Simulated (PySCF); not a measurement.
Gas-phase reaction: 2 C3H4 (allene) + 2 CH2FCF3 = 2 C2F4 + 3 C2H4

Method: PySCF energies (xtb for GFN2) plus ideal-gas RRHO corrections (1 bar). † marks an energy on the PBE0/def2-TZVP geometry and frequencies; other levels use their own. All species are closed-shell singlets. B3LYP is the form with VWN-RPA correlation.

M06-2X/def2-TZVP† gives ΔH°(298 K) = 263 kJ.

What do GFN2-xTB, PBE0/def2-QZVP†, B3LYP/def2-TZVP† give?

GFN2-xTB: 206 kJ; PBE0/def2-QZVP†: 246 kJ; B3LYP/def2-TZVP†: 225 kJ. For scale, ΔH°(298 K) is 263 kJ at this level, 255 kJ at ωB97M-V/def2-TZVP†, and runs from 200 to 284 kJ over the 20 levels computed.
